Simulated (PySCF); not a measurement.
Gas-phase reaction: 2 BH2Cl ⇌ BH + Cl2 + BH3

Method: PySCF energies plus ideal-gas RRHO corrections (1 bar). † marks an energy on the PBE0/def2-TZVP geometry and frequencies; other levels use their own. 6-31G* has spherical d functions here. All species are closed-shell singlets. B3LYP is the form with VWN-RPA correlation. BH2Cl: computed as isolated molecules; such fragments, hydroxides, amides, oligomers or adducts are transient or little studied in the gas.

B3LYP/6-31G* gives ΔH°(298 K) = 740 kJ.

What do PBE0/def2-SVP†, B3LYP/def2-TZVP†, LDA/def2-TZVP† give?

PBE0/def2-SVP†: 778 kJ; B3LYP/def2-TZVP†: 708 kJ; LDA/def2-TZVP†: 783 kJ. For scale, ΔH°(298 K) is 740 kJ at this level, 713 kJ at ωB97M-V/def2-TZVP†, and runs from 683 to 784 kJ over the 20 levels computed († marks an energy on the PBE0/def2-TZVP geometry).
